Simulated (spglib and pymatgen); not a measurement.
Space group Amm2 (No. 38); a = 3.135 Å, b = 8.137 Å, c = 8.122 Å, α = β = γ = 90.00°

| atom | site | symmetry | x | y | z |
|---|---|---|---|---|---|
| Mn | 4d | m.. | 0.0000 | 0.2529 | 0.2488 |
| Mn | 2b | mm2 | 0.5000 | 0.5000 | 0.1749 |
| B | 2a | mm2 | 0.0000 | 0.0000 | 0.1103 |
| B | 2a | mm2 | 0.0000 | 0.0000 | 0.8815 |
| B | 4d | m.. | 0.0000 | 0.3892 | 0.0066 |
| Mo | 2b | mm2 | 0.5000 | 0.5000 | 0.8240 |
| Mo | 4e | m.. | 0.5000 | 0.3220 | 0.4992 |

The cell is strained by +2 % along [001]; perpendicular directions and fractional coordinates are kept.

**Question.** What space group results, and how do the sites split?

**Answer.** Orthorhombic, point group mm2 (order 4, from 4), Pearson symbol oS20. Geometry alone; nothing is said of energy. Sites in one of the equivalent settings:

Space group Amm2 (No. 38); a = 3.1351 Å, b = 8.1372 Å, c = 8.2841 Å, α = β = γ = 90.00°

| atom | site | symmetry | x | y | z |
|---|---|---|---|---|---|
| Mn | 4d | m.. | 0.0000 | 0.2529 | 0.2488 |
| Mn | 2b | mm2 | 0.5000 | 0.5000 | 0.1749 |
| B | 2a | mm2 | 0.0000 | 0.0000 | 0.1103 |
| B | 2a | mm2 | 0.0000 | 0.0000 | 0.8815 |
| B | 4d | m.. | 0.0000 | 0.3892 | 0.0066 |
| Mo | 2b | mm2 | 0.5000 | 0.5000 | 0.8240 |
| Mo | 4e | m.. | 0.5000 | 0.3220 | 0.4992 |

The structure is the DFT-relaxed one (GGA, GGA+U or r2SCAN) of Materials Project entry mp-1221842. By spglib and pymatgen, symprec 0.01 Å.
